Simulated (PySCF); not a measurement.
Gas-phase reaction: Ga2H6 + 2 CCl = 2 GaCl + C2H6

Method: PySCF energies plus ideal-gas RRHO corrections (1 bar). † marks an energy on the PBE0/def2-TZVP geometry and frequencies; other levels use their own. MP2 and CCSD(T) freeze the core. 6-31G* has spherical d functions here. Open shells (unrestricted): CCl (multiplicity 2, electronic degeneracy 4); the rest are closed-shell singlets. Spin-orbit splitting is ignored; it lowers the true energy and changes the entropy of CCl. B3LYP is the form with VWN-RPA correlation. Ga: all electrons, no relativistic terms. Ga2H6: computed as isolated molecules; such fragments, hydroxides, amides, oligomers or adducts are transient or little studied in the gas. MP2 isn't extrapolated to the basis-set limit; its ΔH°(298 K) is -1301.0 kJ in def2-SVP and -1275.7 kJ in def2-TZVPP. CCSD(T) isn't extrapolated to the basis-set limit; its ΔH°(298 K) is -1248.6 kJ in def2-SVP and -1207.7 kJ in def2-TZVPP. The harmonic model lacks anharmonicity and excited electronic states, which grow with temperature; levels with a mode under 35 cm⁻¹ are left out. Internal rotation in C2H6 is treated as a harmonic vibration of one conformer, which makes the entropy rough.

```json
[
 {"level": "B3LYP/6-31G*", "ΔE electronic, kJ": "-1409", "ΔH°(298 K), kJ": "-1331", "ΔS°(298 K), J/K": "-41", "ΔG°(1800 K), kJ": "-1200"},
 {"level": "CCSD(T)/def2-TZVPP†", "ΔE electronic, kJ": "-1281", "ΔH°(298 K), kJ": "-1208", "ΔS°(298 K), J/K": "-39", "ΔG°(1800 K), kJ": "-1086"},
 {"level": "HF/6-31G*", "ΔE electronic, kJ": "-1272", "ΔH°(298 K), kJ": "-1187", "ΔS°(298 K), J/K": "-39", "ΔG°(1800 K), kJ": "-1060"},
 {"level": "HF/def2-TZVP†", "ΔE electronic, kJ": "-1227", "ΔH°(298 K), kJ": "-1154", "ΔS°(298 K), J/K": "-39", "ΔG°(1800 K), kJ": "-1032"},
 {"level": "MP2/def2-SVP†", "ΔE electronic, kJ": "-1374", "ΔH°(298 K), kJ": "-1301", "ΔS°(298 K), J/K": "-39", "ΔG°(1800 K), kJ": "-1179"},
 {"level": "PBE/def2-TZVP†", "ΔE electronic, kJ": "-1328", "ΔH°(298 K), kJ": "-1254", "ΔS°(298 K), J/K": "-39", "ΔG°(1800 K), kJ": "-1133"},
 {"level": "PBE0/def2-SVP†", "ΔE electronic, kJ": "-1374", "ΔH°(298 K), kJ": "-1300", "ΔS°(298 K), J/K": "-39", "ΔG°(1800 K), kJ": "-1179"},
 {"level": "LDA/def2-TZVP†", "ΔE electronic, kJ": "-1367", "ΔH°(298 K), kJ": "-1294", "ΔS°(298 K), J/K": "-39", "ΔG°(1800 K), kJ": "-1172"}
]
```
ΔH° is lowest at B3LYP/6-31G* and highest at HF/def2-TZVP†. No reference value is set beside these.
